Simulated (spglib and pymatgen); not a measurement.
Space group P6/mmm (No. 191); a = b = 5.101 Å, c = 8.306 Å, α = β = 90.00°, γ = 120.00°

```json
[
 {"atom": "Er", "site": "1a", "symmetry": "6/mmm", "x": "0.0000", "y": "0.0000", "z": "0.0000"},
 {"atom": "Cr", "site": "6i", "symmetry": "2mm", "x": "0.5000", "y": "0.5000", "z": "0.2502"},
 {"atom": "Ge", "site": "2c", "symmetry": "-6m2", "x": "0.3333", "y": "0.6667", "z": "0.0000"},
 {"atom": "Ge", "site": "2d", "symmetry": "-6m2", "x": "0.3333", "y": "0.6667", "z": "0.5000"},
 {"atom": "Ge", "site": "2e", "symmetry": "6mm", "x": "0.0000", "y": "0.0000", "z": "0.3454"}
]
```

Problem. What layers does a cut along (001) meet, and what is the surface unit cell?

Solution. Surface mesh 5.101 Å × 5.101 Å, angle 120.0°, area 22.54 Å². The stacking repeats (up to a lateral shift) every 8.306 Å. Layers (atoms within 0.1 Å grouped), per mesh:

```
layer  height (Å)   atoms  gap to next (Å)
-----  ----------  ------  ---------------
1            0.00  Er Ge2             2.08
2            2.08     Cr3             0.79
3            2.87      Ge             1.28
4            4.15     Ge2             1.28
5            5.44      Ge             0.79
6            6.23     Cr3             2.08
```

Structure: Materials Project mp-1105108, relaxed with DFT. (spglib and pymatgen; tolerance 0.01 Å.)
